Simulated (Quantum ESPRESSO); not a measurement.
A self-consistent single point of ZrO2 (P4_2/nmc, 6 atoms in the cell) with Quantum ESPRESSO

Method: PBE, GBRV 1.5 ultrasoft (PBE) pseudopotentials (plane waves; Quantum ESPRESSO 7.5).

Input:

```fortran
&control
    calculation = 'scf'
    prefix = 'run'
    outdir = './work'
    pseudo_dir = './'
    tprnfor = .true.
    tstress = .true.
/
&system
    ibrav = 6
    celldm(1) = 6.73394078
    celldm(3) = 1.4513648017
    nat = 6
    ntyp = 2
    ecutwfc = 40
    ecutrho = 320
    occupations = 'fixed'
    nbnd = 32
/
&electrons
    conv_thr = 1.0e-11
/
ATOMIC_SPECIES
Zr    91.2240  zr_pbe_v1.uspp.F.UPF
O     15.9990  o_pbe_v1.2.uspp.F.UPF
ATOMIC_POSITIONS angstrom
Zr    0.00000000    0.00000000    0.00000000
Zr    1.78172400    1.78172400    2.58593150
O     0.00000000    1.78172400    1.56071310
O     0.00000000    1.78172400    4.14664460
O     1.78172400    0.00000000    1.02521840
O     1.78172400    0.00000000    3.61114990
K_POINTS automatic
9 9 7  0 0 0
```

Output (repeated stretches shortened):

```
     G-vector sticks info
     --------------------
     sticks:   dense  smooth     PW     G-vecs:    dense   smooth      PW
     Sum        1153     577    177                42799    15175    2541

     bravais-lattice index     =            6
     lattice parameter (alat)  =       6.7339  a.u.
     unit-cell volume          =     443.1844 (a.u.)^3
     number of atoms/cell      =            6
     number of atomic types    =            2
     number of electrons       =        48.00
     number of Kohn-Sham states=           32
     kinetic-energy cutoff     =      40.0000  Ry
     charge density cutoff     =     320.0000  Ry
     scf convergence threshold =      1.0E-11
     mixing beta               =       0.7000
     number of iterations used =            8  plain     mixing
     Exchange-correlation= SLA  PW   PBE  PBE
                           (   1   4   3   4   0   0   0)

     crystal axes: (cart. coord. in units of alat)
               a(1) = (   1.000000   0.000000   0.000000 )
               a(2) = (   0.000000   1.000000   0.000000 )
               a(3) = (   0.000000   0.000000   1.451365 )

     reciprocal axes: (cart. coord. in units 2 pi/alat)
               b(1) = (  1.000000  0.000000  0.000000 )
               b(2) = (  0.000000  1.000000  0.000000 )
               b(3) = (  0.000000  0.000000  0.689007 )

     ./zr_pbe_v1.uspp.F.UPF
     Pseudo is Ultrasoft + core correction, Zval = 12.0
     Using radial grid of  887 points,  6 beta functions with:
     Q(r) pseudized with  6 coefficients,  rinner =    1.200   1.200   1.200
                                                       1.200   1.200

     ./o_pbe_v1.2.uspp.F.UPF
     Pseudo is Ultrasoft + core correction, Zval =  6.0
     Using radial grid of  737 points,  5 beta functions with:
     Q(r) pseudized with  8 coefficients,  rinner =    0.900   0.900   0.900
                                                       0.900   0.900

     atomic species   valence    mass     pseudopotential
     Zr               12.00    91.22400     Zr( 1.00)
     O                 6.00    15.99900     O ( 1.00)

     16 Sym. Ops., with inversion, found ( 8 have fractional translation)

   Cartesian axes

     site n.     atom                  positions (alat units)
         1        Zr     tau(   1) = (   0.0000000   0.0000000   0.0000000  )
         2        Zr     tau(   2) = (   0.5000000   0.5000000   0.7256824  )
         3        O      tau(   3) = (   0.0000000   0.5000000   0.4379784  )
         4        O      tau(   4) = (   0.0000000   0.5000000   1.1636608  )
         5        O      tau(   5) = (   0.5000000   0.0000000   0.2877040  )
         6        O      tau(   6) = (   0.5000000   0.0000000   1.0133864  )

     number of k points=    60
                       cart. coord. in units 2pi/alat
        k(    1) = (   0.0000000   0.0000000   0.0000000), wk =   0.0035273
        k(    2) = (   0.0000000   0.0000000   0.0984295), wk =   0.0070547
        k(    3) = (   0.0000000   0.0000000   0.1968590), wk =   0.0070547
   [... 57 lines left out ...]

     Dense  grid:    42799 G-vectors     FFT dimensions: (  40,  40,  60)

     Smooth grid:    15175 G-vectors     FFT dimensions: (  30,  30,  40)

     Initial potential from superposition of free atoms

     starting charge      47.9957, renormalised to      48.0000

     negative rho (up, down):  1.189E-01 0.000E+00

     Self-consistent Calculation

     iteration #  1     ecut=    40.00 Ry     beta= 0.70
     Davidson diagonalization with overlap
     ethr =  1.00E-02,  avg # of iterations =  2.0

     negative rho (up, down):  1.250E-01 0.000E+00

     total energy              =    -327.30987160 Ry
     estimated scf accuracy    <       2.22466343 Ry

     iteration #  2     ecut=    40.00 Ry     beta= 0.70
     Davidson diagonalization with overlap
     ethr =  4.63E-03,  avg # of iterations =  4.0

     negative rho (up, down):  1.245E-01 0.000E+00

     total energy              =    -327.21771276 Ry
     estimated scf accuracy    <       5.53770450 Ry

     iteration #  3     ecut=    40.00 Ry     beta= 0.70
     Davidson diagonalization with overlap
     ethr =  4.63E-03,  avg # of iterations =  2.5

     negative rho (up, down):  1.254E-01 0.000E+00

     total energy              =    -328.41047188 Ry
     estimated scf accuracy    <       0.05651579 Ry

   [... 6 blocks of this kind left out ...]

     iteration # 10     ecut=    40.00 Ry     beta= 0.70
     Davidson diagonalization with overlap
     ethr =  3.40E-12,  avg # of iterations =  3.7

     negative rho (up, down):  1.282E-01 0.000E+00

     total energy              =    -328.41093236 Ry
     estimated scf accuracy    <          1.5E-09 Ry

     iteration # 11     ecut=    40.00 Ry     beta= 0.70
     Davidson diagonalization with overlap
     ethr =  3.13E-12,  avg # of iterations =  2.0

     negative rho (up, down):  1.282E-01 0.000E+00

     End of self-consistent calculation

          k = 0.0000 0.0000 0.0000 (  1891 PWs)   bands (ev):

   -35.5886 -35.5274 -14.2373 -13.6380 -13.6380 -13.5060 -13.4717 -13.4717
    -5.9369  -4.6788  -3.9427  -3.6952   6.6701   6.9176   7.0936   7.0936
     9.2528   9.2528  10.3723  10.3723  10.9433  11.5360  11.5667  11.5667
    15.8468  16.3910  17.1079  17.1420  18.5557  18.8246  19.9787  19.9787

          k = 0.0000 0.0000 0.0984 (  1899 PWs)   bands (ev):

   -35.5856 -35.5305 -14.2058 -13.6299 -13.6299 -13.5481 -13.4800 -13.4800
    -5.8433  -4.6353  -4.0579  -3.7440   6.8315   7.1139   7.1542   7.1542
     8.9928   8.9928  10.5926  10.5926  10.6344  11.2238  11.5829  11.5829
    15.8994  16.4764  17.0326  17.1519  18.8026  19.1323  20.0074  20.0074

   [... 58 blocks of this kind left out ...]

     highest occupied, lowest unoccupied level (ev):    11.6907   15.8468

!    total energy              =    -328.41093236 Ry
     estimated scf accuracy    <          6.1E-13 Ry

     The total energy is the sum of the following terms:
     one-electron contribution =     -48.61911699 Ry
     hartree contribution      =      55.09241675 Ry
     xc contribution           =     -65.32525579 Ry
     ewald contribution        =    -269.55897634 Ry

     convergence has been achieved in  11 iterations

     negative rho (up, down):  1.282E-01 0.000E+00

     Forces acting on atoms (cartesian axes, Ry/au):

     atom    1 type  1   force =     0.00000000    0.00000000    0.00000000
     atom    2 type  1   force =     0.00000000    0.00000000    0.00000000
     atom    3 type  2   force =     0.00000000    0.00000000   -0.00618387
     atom    4 type  2   force =     0.00000000    0.00000000   -0.00618387
     atom    5 type  2   force =     0.00000000    0.00000000    0.00618387
     atom    6 type  2   force =     0.00000000    0.00000000    0.00618387

     Total force =     0.012368     Total SCF correction =     0.000000

     negative rho (up, down):  1.282E-01 0.000E+00
          total   stress  (Ry/bohr**3)                   (kbar)     P=      118.41
   0.00083653   0.00000000   0.00000000          123.06        0.00        0.00
   0.00000000   0.00083653   0.00000000            0.00      123.06        0.00
   0.00000000   0.00000000   0.00074182            0.00        0.00      109.12

   JOB DONE.
```

The run converged in 11 iterations.

The starting cell comes from a database of computed structures (which also holds hypothetical and non-ambient phases and stackings), without a prior relaxation at this level. Its lattice was rescaled by a random factor within 2.5 % of one. With a pressure of about 12 GPa the cell is away from its equilibrium volume at this level.

Cost on one core of a shared machine: roughly 60 s.
